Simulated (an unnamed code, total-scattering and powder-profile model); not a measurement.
## InAgSeO: reading the sample from its peak shapes and positions

Space group I2_12_12_1 (no. 24), a = 5.3946 Å, b = 6.1418 Å, c = 10.5051 Å.

| site | atom | x | y | z |
| --- | --- | --- | --- | --- |
| 4c | In | 0 | 3/4 | 0.6106 |
| 4c | Ag | 1/2 | 1/4 | 0.5722 |
| 4a | Se | 0.2788 | 0 | 3/4 |
| 4b | O | 3/4 | 0.0677 | 0 |

A made-up structure: cell and coordinates come from a PBE relaxation of a made-up starting structure.

Simulated profile: kinematic lines, pseudo-Voigt shape with a Gaussian part from the instrument and a Lorentzian part 0.9λ/(D cos θ) + 4ε tan θ from the sample; no absorption or asymmetry.

Set-up: Cu Kα1+Kα2 X-rays, λ = 1.5406 Å (Kα1); 10° to 50° in steps of 0.02°; instrument width H² = U tan²θ + V tan θ + W with U = 0.0242, V = -0.00771, W = 0.00533 deg²; strongest peak 100000 counts, Poisson noise, background 5 % of it at low angle.

Reference scan (large, strain-free, randomly oriented crystallites), peaks as picked:

```csv
2θ (°),height,FWHM (°)
16.875,1.6,0.094
21.921,7.8,0.100
27.784,100.0,0.113
29.059,8.4,0.117
29.341,4.5,0.121
33.189,5.3,0.136
33.785,14.0,0.123
34.652,1.8,0.129
37.452,9.0,0.099
40.914,15.8,0.087
41.018,7.9,0.036
44.680,21.9,0.087
44.800,11.3,0.048
45.404,10.8,0.087
45.522,5.3,0.048
46.340,3.6,0.093
46.461,1.9,0.047
47.469,0.9,0.100
48.331,8.4,0.089
48.459,4.3,0.053
```

Second sample, same set-up:

| 2θ (°) | height | FWHM (°) |
| --- | --- | --- |
| 16.877 | 1.8 | 0.113 |
| 21.924 | 8.5 | 0.123 |
| 27.790 | 100.0 | 0.148 |
| 29.066 | 8.5 | 0.151 |
| 29.348 | 4.7 | 0.122 |
| 33.198 | 5.1 | 0.166 |
| 33.792 | 12.9 | 0.171 |
| 34.663 | 1.7 | 0.168 |
| 37.460 | 8.2 | 0.190 |
| 40.921 | 13.3 | 0.201 |
| 44.688 | 17.7 | 0.248 |
| 45.408 | 8.7 | 0.205 |
| 46.345 | 3.1 | 0.211 |
| 47.453 | 0.8 | 0.225 |
| 48.341 | 6.5 | 0.234 |

Picked widths are read at half the prominence, so those of peaks with close neighbours or at the end of the range are artefacts.

With this source every line has a Kα2 partner of half the height 0.285° tan θ higher; where the pair is resolved both are picked and the widths read narrow. Widths of the Kα1 components of isolated lines, as a doublet fit would give them without noise (reference, second sample): 110 0.069° and 0.095°, 112 0.070° and 0.105°, 200 0.072° and 0.115°, 022 0.072° and 0.116°, 114 0.076° and 0.132°, 024 0.080° and 0.142°, 105 0.080° and 0.145°, 204 0.082° and 0.150°.

Q: Name the cause of the difference and estimate its size.

The peaks are wider. Take the Kα1 widths H, against H₀ of the reference:

| hkl | 2θ (°) | H (°) | H₀ (°) | β cos θ (10⁻³) | 4 sin θ |
| --- | --- | --- | --- | --- | --- |
| 110 | 21.91 | 0.095 | 0.069 | 0.779 | 0.760 |
| 112 | 27.78 | 0.105 | 0.070 | 0.983 | 0.960 |
| 200 | 33.19 | 0.115 | 0.072 | 1.170 | 1.142 |
| 022 | 33.78 | 0.116 | 0.072 | 1.189 | 1.162 |
| 114 | 40.91 | 0.132 | 0.076 | 1.429 | 1.398 |
| 024 | 45.40 | 0.142 | 0.080 | 1.576 | 1.544 |
| 105 | 46.34 | 0.145 | 0.080 | 1.605 | 1.574 |
| 204 | 48.33 | 0.150 | 0.082 | 1.669 | 1.637 |

With β = H − H₀²/H in radians, a Williamson–Hall line β cos θ = 0.9λ/D + 4ε sin θ has intercept 0.010×10⁻³ and slope 1.014×10⁻³, so no size broadening shows and ε ≈ 0.0010.

The simulation used microstrain 0.001.

Cost of the run (unnamed code, cell relaxation, PBE, InAgSeO, 8 atoms, k-mesh 7×7×7, cutoff 420 eV): 4.1 min of wall time on 4 threads of Arm Neoverse V1, shared host.

[Logs are printed without paths, hosts, clocks, repeated set-up lines and the standing remarks that a program may print on its own settings, such as how far it seeks lower states.]

[A formula made up here can match a known compound.]
